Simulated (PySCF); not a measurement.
Gas-phase reaction: F₂ + Cl₂ = 2 ClF

Energies from PySCF, thermal terms from the rigid-rotor harmonic-oscillator model, ideal gas at 1 bar. The comparison is the NASA 1993 polynomial table, which mixes measured and estimated data. † marks an energy on the PBE0/def2-TZVP geometry and frequencies. MP2 freezes the core. All species are closed-shell singlets. B3LYP is the form with VWN-RPA correlation. For this reaction the table lies outside the span of B3LYP, CCSD(T), M06-2X, MP2, PBE0, r2SCAN, ωB97M-V, ωB97X-V in their largest bases here; which side is off was not settled. MP2 isn't extrapolated to the basis-set limit. The table's entry may be an old estimate for ClF (not checked at source).

B3LYP/def2-TZVP† gives ΔH°(298 K) = -116.2 kJ.

### Question
What does MP2/def2-SVP† give, and where does the table lie?

### Answer
MP2/def2-SVP†: -103.7 kJ. Table: -100.6 kJ.
